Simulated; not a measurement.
**Lu2MnSe4: the g tensor from first principles**

Wanted: g and the zero-field splitting of Lu2MnSe4.

Program: an electronic-structure code. Level of theory: DFT, PBE+U, plane-wave PAW, PAW set soft_1, collinear spin, scalar-relativistic. Results are calculated unless marked as measured.

## 1. Set-up

It takes space group Fd-3m (No. 227, cubic). Conventional cell: a = 11.384 Å, b = 11.384 Å, c = 11.384 Å, α = 90.00°, β = 90.00°, γ = 90.00°. Nearest to Lu lie 6 Se at 2.79 Å. Nearest to Se lie 1 Mn at 2.56 Å and 3 Lu at 2.79 Å. Nearest to Mn lie 4 Se at 2.56 Å. Farther neighbours and most contacts between anions are not listed.

Coordinates:

```cif
data_structure
_symmetry_space_group_name_H-M 'P 1'
_symmetry_Int_Tables_number 1
_cell_length_a 8.0496
_cell_length_b 8.0496
_cell_length_c 8.0496
_cell_angle_alpha 60.000
_cell_angle_beta 60.000
_cell_angle_gamma 60.000
_cell_volume 368.82
loop_
_atom_site_label
_atom_site_type_symbol
_atom_site_fract_x
_atom_site_fract_y
_atom_site_fract_z
_atom_site_occupancy
Lu1 Lu 0.12500 0.12500 0.12500 1
Lu2 Lu 0.12500 0.12500 0.62500 1
Lu3 Lu 0.12500 0.62500 0.12500 1
Lu4 Lu 0.62500 0.12500 0.12500 1
Se5 Se 0.37013 0.37013 0.37013 1
Se6 Se 0.37013 0.37013 0.88960 1
Se7 Se 0.37013 0.88960 0.37013 1
Se8 Se 0.88960 0.37013 0.37013 1
Se9 Se 0.87987 0.87987 0.87987 1
Se10 Se 0.87987 0.87987 0.36040 1
Se11 Se 0.87987 0.36040 0.87987 1
Se12 Se 0.36040 0.87987 0.87987 1
Mn13 Mn 0.50000 0.50000 0.50000 1
Mn14 Mn 0.75000 0.75000 0.75000 1
```

The structure is a relaxed one from the Materials Project, so its cell can be off by a few per cent.

The 2 Mn moments of the cell that is run start parallel. In a paramagnet exchange averages the ions' tensors into one line, which the cell's tensor stands for; it tells nothing where the spins pair up instead.

## 2. Spin density and spin-orbit coupling

One collinear run gives the spin density; a second pass then couples the two spin channels by spin-orbit coupling for several directions of the moment, which gives orbital moments and direction energies. U = 4 eV on Mn (orthogonalised atomic projectors) is meant to offset the tendency of semilocal functionals to spread the spin.

File input.yaml:

```yaml
crystal:
  lattice:
    - [0.0, 5.6919619453, 5.6919619453]
    - [5.6919619453, 0.0, 5.6919619453]
    - [5.6919619453, 5.6919619453, 0.0]
  atoms:
    - { symbol: Lu, position: [0.125, 0.125, 0.125] }
    - { symbol: Lu, position: [0.125, 0.125, 0.625] }
    - { symbol: Lu, position: [0.125, 0.625, 0.125] }
    - { symbol: Lu, position: [0.625, 0.125, 0.125] }
    - { symbol: Se, position: [0.3701342533, 0.3701342533, 0.3701342533] }
    - { symbol: Se, position: [0.3701342533, 0.3701342533, 0.88959724] }
    - { symbol: Se, position: [0.3701342533, 0.88959724, 0.3701342533] }
    - { symbol: Se, position: [0.88959724, 0.3701342533, 0.3701342533] }
    - { symbol: Se, position: [0.8798657467, 0.8798657467, 0.8798657467] }
    - { symbol: Se, position: [0.8798657467, 0.8798657467, 0.36040276] }
    - { symbol: Se, position: [0.8798657467, 0.36040276, 0.8798657467] }
    - { symbol: Se, position: [0.36040276, 0.8798657467, 0.8798657467] }
    - { symbol: Mn, position: [0.5, 0.5, 0.5], spin: 5.0 }
    - { symbol: Mn, position: [0.75, 0.75, 0.75], spin: 5.0 }
magnetization:
  spin_polarized: true
kpoints:
  mp_grid: { grid: [3, 3, 3] }
scf:
  lower_state_search: "off"
  occupations: { method: fermi_dirac, width: 0.01 }
hamiltonian:
  xc: pbe
  hubbard:
    sites: [{ species: Mn, l: d, u_eff: 4 }]
    projectors: ortho-atomic
  pseudopotentials: { kind: paw, paw: { folder: soft_1 } }
output:
  forces: true
  eigenstates:
    nscf_kmesh: { grid: [3, 3, 3] }
    top_band: c135
    magnetocrystalline_anisotropy:
      directions: [[1, 0, 0], [0, 1, 0], [0, 0, 1], [1, 1, 0], [1, 0, 1], [0, 1, 1]]
# [... lines on directions and stored grids left out ...]
```

Command:

```
> dft run input.yaml --threads 4 --pin off --max-ram 9216MiB --backend cpu --events-out ev --progress --plain --runs-dir out
```

Numbers of over 12 decimals in the logs are rounded to 6 here.

The program printed:

```text
Engine: dft, aarch64-unknown-linux-gnu
Pseudopotentials: kind: paw
Pseudopotential: Lu, paw, valence charge 25, recommended cutoff 420 eV (normal), soft_1/Lu.paw
Pseudopotential: Se, paw, valence charge 16, recommended cutoff 420 eV (normal), soft_1/Se.paw
Pseudopotential: Mn, paw, valence charge 15, recommended cutoff 420 eV (normal), soft_1/Mn.paw
Functional definition: PBE
  parameter kappa = 0.804
  parameter beta = 0.066725
  exchange = pbe_x(kappa = kappa, mu = beta*pi^2/3)
  correlation = pbe_c(beta = beta)
Crystal: 14 atoms, lattice volume = 368.821 Å³
Basis set: ecut = 420 eV, 7239 PW (Γ), exchange–correlation on 108×108×108 points (8 copies of the dense FFT grid, shifted against one another)
Bands: 161, of which v1, the nominal top of the filled ones, is band 129 counted from 1 (128 counted from 0)
Symmetry: 48 space group operations
Space group: Fd-3m (ITA 227), of the structure as read, at distance tolerance 7.2e-5 Å
Magnetic group: BNS 227.128 (UNI 1630), of the structure as read, at distance tolerance 7.2e-5 Å
k-points: 4 of 27
Non-local potential: Lu, projectors of the file, l = 0: 3, l = 1: 2, l = 2: 2, l = 3: 3
Non-local potential: Se, projectors of the file, l = 0: 2, l = 1: 2, l = 2: 3, l = 3: 1
Non-local potential: Mn, projectors of the file, l = 0: 3, l = 1: 2, l = 2: 3, l = 3: 1
PAW form: soft (Blöchl's): semilocal exchange-correlation on the pseudo side does not see the compensation charge
PAW one-centre angular grid: Lu, 590 points (default); XC on 64 Gauss nodes
PAW one-centre angular grid: Se, 590 points (default); XC on 64 Gauss nodes
PAW one-centre angular grid: Mn, 590 points (default); XC on 64 Gauss nodes
Initial density: superposition of atomic densities (chi_scale 0.1, normalization cell, long waves kept (reshape's long-wave potential 0.06 eV rms))
Starting moments: Σ|m| = 10 μB on 2 of 14 sites
Initial wavefunctions: pseudopotential atomic-orbital guess
Functional: x = pbe(κ = 0.804, μ = 0.219515), c = pbe(β = 0.066725)
SCF iter   1: F=—  HF=-110517.880523 eV  |F-HF|=—  |Δ(HF+E_count)|=         —  Δρ=4.94e-2 (↑4.94e-2 ↓4.61e-2)  dr2=6.86e1  dr2_m=4.98e-2  M=9.852 μB ∫|m|=10.000 μB  β_m=0.30  ethr=3.10e-3  ⟨swp⟩=5.0  Hψ=4972  notcnv=0  defer=12
preconditioner: auto → Kerker (q_TF=auto, 2.571 Å⁻¹)  [metal: Δε(μ)=0.084 eV  Ē_g=10.731 eV  σ=0.010 eV  W_gap=0.50  n_scr=112 (ndim 8)  ℏωp=22.0 eV  f_vac=0.067  D(μ)=1.86/eV (n_scr^D=0)]
spin=Collinear: Kerker preconditioning applied to the charge; magnetization (m = ρ↑ − ρ↓) channel mixes plain (no charge-response kernel on spin).
SCF iter   2: F=—  HF=-110508.800341 eV  |F-HF|=—  |Δ(HF+E_count)|=    9.08e0  Δρ=2.98e-2 (↑2.98e-2 ↓2.88e-2)  dr2=2.92e1  dr2_m=9.18e-3  M=10.000 μB ∫|m|=10.126 μB  β_m=0.30  ethr=3.10e-3  ⟨swp⟩=4.2  Hψ=2736  notcnv=0  defer=176
preconditioner: auto → Resta (q_TF=auto, 2.571 Å⁻¹)  ε∞=5.8  [insulator: Δε(μ)=0.326 eV  Ē_g=10.022 eV  σ=0.010 eV  W_gap=0.70  n_scr=112 (ndim 8)  ℏωp=22.0 eV  f_vac=0.064  D(μ)=2.67/eV (n_scr^D=14)  ε∞_Penn≈5.8]
spin=Collinear: Resta preconditioning applied to the charge; magnetization (m = ρ↑ − ρ↓) channel mixes plain (no charge-response kernel on spin).
SCF iter   3: F=—  HF=-110501.492128 eV  |F-HF|=—  |Δ(HF+E_count)|=    7.31e0  Δρ=9.76e-3 (↑9.76e-3 ↓9.48e-3)  dr2=3.61e0  dr2_m=1.55e-2  M=10.000 μB ∫|m|=10.127 μB  β_m=0.30  ethr=3.10e-3  ⟨swp⟩=5.0  Hψ=2750  notcnv=0  defer=179
Mixer restart at iter 3: flushing history
spin-set hold released at iteration 3 (the charge has settled, or the pull on large starting moments outlasts its swing): the magnetisation degrees of freedom join the quasi-Newton model from the next iteration; the mixer history was flushed
SCF iter   4: F=—  HF=-110500.995797 eV  |F-HF|=—  |Δ(HF+E_count)|=   4.96e-1  Δρ=6.98e-3 (↑6.90e-3 ↓6.98e-3)  dr2=1.64e0  dr2_m=6.68e-3  M=10.000 μB ∫|m|=10.141 μB  β_m=0.60  ethr=1.40e-3  ⟨swp⟩=3.6  Hψ=2121  notcnv=0  defer=173
SCF iter   5: F=—  HF=-110500.965974 eV  |F-HF|=—  |Δ(HF+E_count)|=   2.98e-2  Δρ=5.01e-3 (↑5.01e-3 ↓4.73e-3)  dr2=2.24e-1  dr2_m=4.58e-3  M=10.000 μB ∫|m|=10.170 μB  β_m=0.59  ethr=6.34e-4  ⟨swp⟩=5.5  Hψ=2948  notcnv=0  defer=174
SCF iter   6: F=—  HF=-110500.959579 eV  |F-HF|=—  |Δ(HF+E_count)|=   6.39e-3  Δρ=1.46e-3 (↑1.46e-3 ↓1.41e-3)  dr2=4.78e-2  dr2_m=9.27e-4  M=10.000 μB ∫|m|=10.178 μB  β_m=0.57  ethr=8.68e-5  ⟨swp⟩=3.4  Hψ=3114  notcnv=0  defer=174
SCF iter   7: F=—  HF=-110500.937087 eV  |F-HF|=—  |Δ(HF+E_count)|=   2.25e-2  Δρ=9.31e-4 (↑9.31e-4 ↓7.42e-4)  dr2=1.45e-2  dr2_m=1.21e-4  M=10.000 μB ∫|m|=10.184 μB  β_m=0.59  ethr=1.85e-5  ⟨swp⟩=4.1  Hψ=2969  notcnv=0  defer=174
SCF iter   8: F=—  HF=-110500.937005 eV  |F-HF|=—  |Δ(HF+E_count)|=   8.25e-5  Δρ=3.98e-4 (↑3.98e-4 ↓3.84e-4)  dr2=3.61e-3  dr2_m=1.06e-5  M=10.000 μB ∫|m|=10.189 μB  β_m=0.75  ethr=5.60e-6  ⟨swp⟩=3.4  Hψ=2943  notcnv=0  defer=174
SCF iter   9: F=—  HF=-110500.940762 eV  |F-HF|=—  |Δ(HF+E_count)|=   3.76e-3  Δρ=2.16e-4 (↑2.16e-4 ↓1.87e-4)  dr2=1.03e-3  dr2_m=4.74e-6  M=10.000 μB ∫|m|=10.189 μB  β_m=0.87  ethr=1.40e-6  ⟨swp⟩=2.9  Hψ=2267  notcnv=0  defer=174
SCF iter  10: F=—  HF=-110500.942098 eV  |F-HF|=—  |Δ(HF+E_count)|=   1.34e-3  Δρ=9.14e-5 (↑9.14e-5 ↓6.92e-5)  dr2=9.45e-5  dr2_m=1.72e-6  M=10.000 μB ∫|m|=10.190 μB  β_m=0.93  ethr=3.99e-7  ⟨swp⟩=2.9  Hψ=2488  notcnv=0  defer=174
SCF iter  11: F=—  HF=-110500.942105 eV  |F-HF|=—  |Δ(HF+E_count)|=   7.23e-6  Δρ=2.48e-5 (↑2.48e-5 ↓2.18e-5)  dr2=6.68e-6  dr2_m=9.22e-8  M=10.000 μB ∫|m|=10.189 μB  β_m=0.97  ethr=3.66e-8  ⟨swp⟩=2.9  Hψ=2578  notcnv=0  defer=174
SCF iter  12: F=—  HF=-110500.942120 eV  |F-HF|=—  |Δ(HF+E_count)|=   1.54e-5  Δρ=7.78e-6 (↑7.37e-6 ↓7.78e-6)  dr2=1.38e-6  dr2_m=1.65e-9  M=10.000 μB ∫|m|=10.189 μB  β_m=0.81  ethr=2.59e-9  ⟨swp⟩=3.0  Hψ=2847  notcnv=0  defer=174
SCF iter  13: F=—  HF=-110500.942120 eV  |F-HF|=—  |Δ(HF+E_count)|=   9.96e-8  Δρ=3.73e-6 (↑3.73e-6 ↓3.44e-6)  dr2=2.37e-7  dr2_m=1.93e-9  M=10.000 μB ∫|m|=10.189 μB  β_m=0.90  ethr=5.34e-10  ⟨swp⟩=3.0  Hψ=2442  notcnv=0  defer=174
SCF iter  14: F=-110500.942121 eV  HF=-110500.942121 eV  |F-HF|=1.29e-8  |Δ(HF+E_count)|=   5.80e-7  Δρ=1.19e-6 (↑1.19e-6 ↓1.11e-6)  dr2=1.89e-8  dr2_m=1.32e-10  M=10.000 μB ∫|m|=10.189 μB  ethr=3.88e-11  ⟨swp⟩=21.1  Hψ=14338  notcnv=0
SCF 1 converged in 14 iterations: F = -110500.942121 eV  dr2 = 1.89e-8
  greatest PAW one-centre occupation: 1.000 electrons in one spin orbital (limit 2), on the Mn atom at site 13 (counted from 0), in its partial waves of l = 1
NSCF: frozen V_eff on 4 k-points
Magnetocrystalline anisotropy: 0 of 4 k-points coupled
Magnetocrystalline anisotropy: 4 of 4 k-points coupled
WARN: output.eigenstates.magnetocrystalline_anisotropy: its error can be most of it. The directions' energies differ by 1.91e-7 eV, and taking the induced magnetisation to first order in the spin–orbit coupling leaves an estimated error of 2.44e-7 eV. Compare self-consistent runs with magnetization.spin_orbit
SCF converged after 14 iterations
Magnetization: 10.0000 μB (134.0000 up, 124.0000 down)
Absolute magnetization: 10.1958 μB (∫|ρ↑−ρ↓|, with the PAW one-centre terms)
Spin contamination: 0.0357 ħ² per cell (⟨S²⟩ above its minimum at these occupations)
Per-site moments (μB) at R_I (Å): [(0.020779, 1.151572), (0.020779, 1.151572), (0.020779, 1.151572), (0.020779, 1.151572), (0.00333595, 1.056261), (0.00333595, 1.056261), (0.00333595, 1.056261), (0.00333595, 1.056261), (0.00333595, 1.056261), (0.00333595, 1.056261), (0.00333595, 1.056261), (0.00333595, 1.056261), (4.427182, 1.056261), (4.427182, 1.056261)]
Free energy (F): -110500.942121 eV
Harris-Foulkes:  -110500.942121 eV  (|F-HF|=1.29e-8)
Internal energy: -110500.942121 eV  (E = F + TS)
E sigma→0 (E₀):  -110500.942121 eV
Fermi energy:    9.197707 eV
[...]
--- Forces (eV/Å), atoms counted from 1 ---
  atom   1  Lu     0.00000000    -0.00000000     0.00000000
  atom   2  Lu     0.00000000     0.00000000    -0.00000000
  atom   3  Lu     0.00000000    -0.00000000     0.00000000
  atom   4  Lu     0.00000000     0.00000000    -0.00000000
  atom   5  Se    -0.03881899    -0.03881899    -0.03881899
  atom   6  Se     0.03881899     0.03881899    -0.03881899
  atom   7  Se     0.03881899    -0.03881899     0.03881899
  atom   8  Se    -0.03881899     0.03881899     0.03881899
  atom   9  Se     0.03881899     0.03881899     0.03881899
  atom  10  Se    -0.03881899    -0.03881899     0.03881899
  atom  11  Se    -0.03881899     0.03881899    -0.03881899
  atom  12  Se     0.03881899    -0.03881899    -0.03881899
  atom  13  Mn     0.00000000    -0.00000000     0.00000000
  atom  14  Mn     0.00000000    -0.00000000     0.00000000
  max |Σ_I F_I| component: 2.54e-17 eV/Å
--- Band table (eV; the first three rows and the last of 8) ---
[...]
Occupation matrices written to <dir>
```

Wall time 2.6 min (4 threads of Arm Neoverse V2, shared host); peak memory 2.3 GiB.

The cell carries 10.00 μB, S = 5/2 on each ion. Mn (atom 14) has 4 Se at 2.56 Å round it and 4.43 μB in its sphere.

From the anisotropy table, summed over the spheres:

```tsv
direction	energy (meV)	orbital moment (μB)	on atom 13 (μB)
[1 0 0]	0.0000	0.0017	0.0056
[0 1 0]	0.0000	0.0017	0.0056
[0 0 1]	0.0000	0.0017	0.0056
[1 1 0]	-0.0002	0.0017	0.0056
[1 0 1]	-0.0002	0.0017	0.0056
[0 1 1]	-0.0002	0.0017	0.0056
```

With g(n) = 2.0023 + L(n)/S, L and S summed over the cell's ions (S = 5), fitted to a symmetric tensor and averaged over the point group, the principal values are:

g = 2.0027, isotropic.

The direction energies per ion, fitted to a tensor and divided by S(S − 1/2), give D = 0.

The cell carries a net spin moment of 10.00 μB and an absolute one of 10.20 μB.

## 3. Levels and settings side by side

No level is known beforehand to be right for these quantities, so the functional, U and the datasets are varied. All functionals run on PAW datasets made for PBE.

Times are on 4 threads of Arm Neoverse V2, shared host.

```tsv
run	mesh	time	moment (μB)	g₁	g₂	g₃	D (MHz)
PBE+U Mn 4 eV	3×3×3	2.6 min	5.00	2.0027	2.0027	2.0027	0
PBE	3×3×3	2.6 min	5.00	2.0060	2.0060	2.0060	0
LDA	3×3×3	58 s	5.00	2.0073	2.0073	2.0073	0
PBE+U Mn 2 eV	3×3×3	2.6 min	5.00	2.0041	2.0041	2.0041	0
PBE+U Mn 4 eV, JTH datasets	3×3×3	2.3 min	5.00	2.0023	2.0023	2.0023	0
```

## 4. Results

```yaml
spin: S = 5/2 on Mn (as for Mn²⁺ high-spin d⁵), 4 Se at 2.56 Å
g: 2.0027 (isotropic)
d: 0
```

As a paramagnet of local spins, Lu2MnSe4 has S = 5/2 on each ion and g = 2.0027 (isotropic), with D = 0 by symmetry (PBE+U Mn 4 eV). The shift from the free-electron value is small, as for a half-filled shell without orbital momentum. The mean g shift is +0.004 at U = 0 eV, +0.002 at U = 2 eV and +0.000 at U = 4 eV. Over the levels the principal g values move by up to 0.0046. Other datasets (JTH, at their own cutoff of 1290 eV) move it by 0.0004. Orbital moments are counted in the atomic spheres alone. The parallel pattern is a device, not a claim about the crystal's order.

[Logs are printed without paths, hosts, clocks, repeated set-up lines and the standing remarks that a program may print on its own settings, such as how far it seeks lower states.]

[Hosts, paths, dates, database ids (printed as entryN), source tags and the programs' standing remarks are cut or masked in the printed files.]
